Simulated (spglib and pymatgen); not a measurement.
Simulated powder pattern, Co Kα, λ = 1.79026 Å (kinematic, ideal powder, no thermal factors, no anomalous dispersion; the 14 strongest lines at most, above 1 %, up to 2θ = 90°):

```json
[
 {"2θ (°)": "15.78", "I/Imax (%)": "30"},
 {"2θ (°)": "31.88", "I/Imax (%)": "41"},
 {"2θ (°)": "34.35", "I/Imax (%)": "8.1"},
 {"2θ (°)": "35.61", "I/Imax (%)": "83"},
 {"2θ (°)": "40.29", "I/Imax (%)": "100"},
 {"2θ (°)": "51.35", "I/Imax (%)": "6.4"},
 {"2θ (°)": "55.83", "I/Imax (%)": "35"},
 {"2θ (°)": "60.71", "I/Imax (%)": "31"},
 {"2θ (°)": "65.74", "I/Imax (%)": "19"},
 {"2θ (°)": "70.22", "I/Imax (%)": "28"},
 {"2θ (°)": "72.41", "I/Imax (%)": "12"},
 {"2θ (°)": "75.40", "I/Imax (%)": "16"},
 {"2θ (°)": "87.08", "I/Imax (%)": "10"},
 {"2θ (°)": "89.50", "I/Imax (%)": "10"}
]
```

Task: Pick the candidate that matches the pattern.
(A) Rb2TeO3, C2/m (No. 12), a = 11.6467 Å, b = 6.4361 Å, c = 7.5118 Å, α = γ = 90.00°, β = 94.94°
(B) RbGdO2, R-3m, hexagonal axes (No. 166), a = b = 3.5427 Å, c = 19.5593 Å, α = β = 90.00°, γ = 120.00°
(C) Gd2BiO2, I4/mmm (No. 139), a = b = 3.9120 Å, c = 13.6303 Å, α = β = γ = 90.00°
(D) RbGdS2, R-3m, hexagonal axes (No. 166), a = b = 4.1153 Å, c = 22.9734 Å, α = β = 90.00°, γ = 120.00°

Result: B, RbGdO2, R-3m, hexagonal axes (No. 166), a = b = 3.5427 Å, c = 19.5593 Å, α = β = 90.00°, γ = 120.00°

Other candidates: Rb2TeO3, DFT-relaxed, Materials Project mp-8248; Gd2BiO2, DFT-relaxed, Materials Project mp-1070662; RbGdS2, DFT-relaxed, Materials Project mp-7045.

Structure: Materials Project mp-7976, relaxed with DFT. Worked out with spglib and pymatgen to 0.01 Å.
